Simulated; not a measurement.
# Convergence study of the k-point mesh for YZnPO (R3m, 8 atoms in the cell)

```
CELL_PARAMETERS angstrom
      1.94793     1.12464    10.13327
     -1.94793     1.12464    10.13327
      0.00000    -2.24928    10.13327
ATOMIC_POSITIONS crystal
  Y  0.38145 0.38145 0.38145
  Y  0.62019 0.62019 0.62019
  Zn 0.19622 0.19622 0.19622
  Zn 0.80378 0.80378 0.80378
  P  0.88809 0.88809 0.88809
  P  0.11191 0.11191 0.11191
  O  0.30528 0.30528 0.30528
  O  0.69472 0.69472 0.69472
```

Level of theory: PBEsol, default PAW files made with PBE (plane waves).

Base settings: basis.ecutwfc = 420 eV; kpoints.mp_grid.grid = 7 7 7; hamiltonian.xc = pbesol; hamiltonian.pseudopotentials = {kind: paw} (the program's default PAW files); scf.occupations.method = fixed.

The second cell is the first with its lattice scaled by 0.98.

Only quantities that move along the ladder and can be compared are tabulated.

The count of work is k-points × plane waves × bands × iterations; it is no time. Core times come from one kind of shared machine, to one figure; runs under 30 s give none.

The starting cell comes from a database of computed structures (which also holds hypothetical and non-ambient phases and stackings), without a prior relaxation at this level. Its lattice was rescaled by up to half a per cent. One atom was moved a little off its site on purpose. In the base run, with a pressure of about -5 GPa the cell is away from its equilibrium volume at this level. The program's pressure includes its estimate of the finite-basis (Pulay) stress.

| kpoints.mp_grid.grid | free energy less the last step's (meV/atom) | energy of the compressed cell less the first (meV/atom) | pressure (GPa) | largest difference of a force vector from the last step's (eV/Å) | gap on the mesh (eV) | count of work / last | core time / last (rough) |
|---|---|---|---|---|---|---|---|
| 2 2 2 | 259.32 | 6.27 | -2.45 | 0.680 | 1.153 | 0.0060 | – |
| 3 3 3 | 54.58 | -5.67 | -4.26 | 0.192 | 1.364 | 0.0081 | – |
| 4 4 4 | 16.19 | -7.13 | -4.48 | 0.068 | 1.264 | 0.019 | – |
| 5 5 5 | 5.22 | -7.55 | -4.55 | 0.028 | 1.372 | 0.026 | – |
| 6 6 6 | 1.86 | -7.75 | -4.57 | 0.012 | 1.278 | 0.043 | – |
| 7 7 7 | 0.69 | -7.79 | -4.58 | 0.005 | 1.354 | 0.059 | – |
| 8 8 8 | 0.28 | -7.81 | -4.58 | 0.002 | 1.281 | 0.097 | 0.1 |
| 9 9 9 | 0.11 | -7.83 | -4.58 | 0.001 | 1.326 | 0.11 | 0.1 |
| 10 10 10 | 0.05 | -7.83 | -4.58 | 0.001 | 1.281 | 0.17 | 0.2 |
| 12 12 12 | 0.01 | -7.83 | -4.58 | 0.000 | 1.281 | 0.28 | 0.3 |
| 13 13 13 | 0.00 | -7.83 | -4.58 | 0.000 | 1.303 | 0.34 | 0.4 |
| 14 14 14 | 0.00 | -7.83 | -4.58 | 0.000 | 1.281 | 0.43 | 0.4 |
| 16 16 16 | 0.00 | -7.83 | -4.58 | 0.000 | 1.281 | 0.62 | 0.6 |
| 17 17 17 | 0.00 | -7.83 | -4.58 | 0.000 | 1.294 | 0.73 | 0.8 |
| 19 19 19 | 0.00 | -7.83 | -4.58 | 0.000 | 1.291 | 1.0 | 1 |

Coarsest kpoints.mp_grid.grid that holds the forces within 0.02 eV/Å of the last step, with all finer ones: 6 6 6, at 0.043 of the last step's count of work; the step before is off by 0.028 eV/Å.

Coarsest kpoints.mp_grid.grid that holds the energy of the compressed cell less the first within 2 meV/atom of the last step, with all finer ones: 4 4 4, at 0.019 of the last step's count of work; the step before is off by 2.2 meV/atom.

Coarsest kpoints.mp_grid.grid that holds the pressure within 0.05 GPa of the last step, with all finer ones: 5 5 5, at 0.026 of the last step's count of work; the step before is off by 0.10 GPa.

The energy difference between the two cells stays within 1 meV/atom of the last step's from 4 4 4 on, the total only from 7 7 7 on: much of the error is common to both cells and cancels.

The gap on the mesh jumps up and down from mesh to mesh; it is no smooth measure of convergence.

Keys are those of the program.
